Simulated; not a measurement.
Pair distribution function (total) of Si (diamond structure), cell Si64, with the crystal as the starting point [in the run: it stayed crystalline; mean temperature 1355 K (target 1270 K); density 2.24 g/cm³, volume +4 % from the start crystal's; mean pressure 0.7 GPa against a target of 0; Γ point only, which a denser mesh shifts by -0.5 GPa in pressure and 0.07 eV/Å in forces], from MD at 1355 K. Level of theory: PBE (plane waves, PAW). Volume per atom 20.81 Å³, mean pressure 0.7 GPa.

```
r (Å) | g(r)
     1.50 |  0.00
     1.54 |  0.00
     1.58 |  0.00
     1.62 |  0.00
     1.66 |  0.00
     1.70 |  0.00
     1.74 |  0.00
     1.78 |  0.00
     1.82 |  0.00
     1.86 |  0.00
     1.90 |  0.00
     1.94 |  0.00
     1.98 |  0.00
     2.02 |  0.01
     2.06 |  0.03
     2.10 | # 0.12
     2.14 | ### 0.41
     2.18 | ####### 0.89
     2.22 | ############# 1.70
     2.26 | ################### 2.47
     2.30 | ########################## 3.27
     2.34 | ############################## 3.83
     2.38 | ############################# 3.65
     2.42 | ########################### 3.48
     2.46 | ###################### 2.79
     2.50 | ################ 2.10
     2.54 | ############ 1.52
     2.58 | ######## 1.04
     2.62 | ##### 0.64
     2.66 | ### 0.40
     2.70 | ## 0.26
     2.74 | # 0.17
     2.78 | # 0.07
     2.82 |  0.05
     2.86 |  0.02
     2.90 |  0.01
     2.94 |  0.01
     2.98 |  0.01
     3.02 |  0.01
     3.06 |  0.01
     3.10 |  0.01
     3.14 |  0.01
     3.18 |  0.02
     3.22 |  0.03
     3.26 |  0.04
     3.30 |  0.06
     3.34 | # 0.11
     3.38 | # 0.15
     3.42 | ## 0.26
     3.46 | ### 0.33
     3.50 | #### 0.47
     3.54 | ##### 0.70
     3.58 | ####### 0.85
     3.62 | ######## 1.07
     3.66 | ########### 1.39
     3.70 | ############# 1.70
     3.74 | ############### 1.89
     3.78 | ################# 2.17
     3.82 | ################### 2.36
     3.86 | #################### 2.56
     3.90 | #################### 2.59
     3.94 | #################### 2.52
     3.98 | ################### 2.41
     4.02 | ################# 2.16
     4.06 | ############### 1.97
     4.10 | ############## 1.73
     4.14 | ############ 1.57
     4.18 | ########### 1.36
     4.22 | ########## 1.28
     4.26 | ########## 1.25
     4.30 | ########## 1.22
     4.34 | ########## 1.27
     4.38 | ########## 1.32
     4.42 | ########### 1.45
     4.46 | ############ 1.57
     4.50 | ############# 1.61
     4.54 | ############# 1.63
     4.58 | ############# 1.63
     4.62 | ############ 1.57
     4.66 | ############ 1.48
     4.70 | ########## 1.33
     4.74 | ######### 1.18
     4.78 | ######## 1.02
     4.82 | ####### 0.88
     4.86 | ###### 0.73
     4.90 | #### 0.57
     4.94 | #### 0.46
     4.98 | ### 0.37
     5.02 | ### 0.32
     5.06 | ## 0.31
```

Task: From these data, give where the first shell ends and the number of neighbours in it.

Result: g is nil from 3.0 to 3.1 Å, so any cut there serves; 4.0 neighbours in the shell, from n = 4πρ∫r²g(r)dr.
